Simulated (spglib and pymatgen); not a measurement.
**Cu(RhSe2)2: one structure**

```
CELL_PARAMETERS angstrom
      0.00000     5.15203     5.15203
      5.15203     0.00000     5.15203
      5.15203     5.15203     0.00000
ATOMIC_POSITIONS crystal
  Cu 0.25000 0.25000 0.25000
  Cu 0.00000 0.00000 0.00000
  Rh 0.62500 0.12500 0.62500
  Rh 0.62500 0.62500 0.62500
  Rh 0.12500 0.62500 0.62500
  Rh 0.62500 0.62500 0.12500
  Se 0.86606 0.86606 0.40182
  Se 0.38394 0.84818 0.38394
  Se 0.86606 0.86606 0.86606
  Se 0.84818 0.38394 0.38394
  Se 0.86606 0.40182 0.86606
  Se 0.38394 0.38394 0.84818
  Se 0.40182 0.86606 0.86606
  Se 0.38394 0.38394 0.38394
```

Q: Give the reciprocal lattice vectors (with 2π) and the volume of the Brillouin zone.

A: rows in 1/Å:
```
-0.6098   0.6098   0.6098
 0.6098  -0.6098   0.6098
 0.6098   0.6098  -0.6098
```

Zone volume 0.9069 Å⁻³.

Q: How many irreducible k-points remain of a Γ-centred 4×4×4 mesh, with time reversal?

A: 8 of 64.

The structure is the DFT-relaxed one (GGA, GGA+U or r2SCAN) of Materials Project entry mp-15614. By spglib and pymatgen, symprec 0.01 Å.
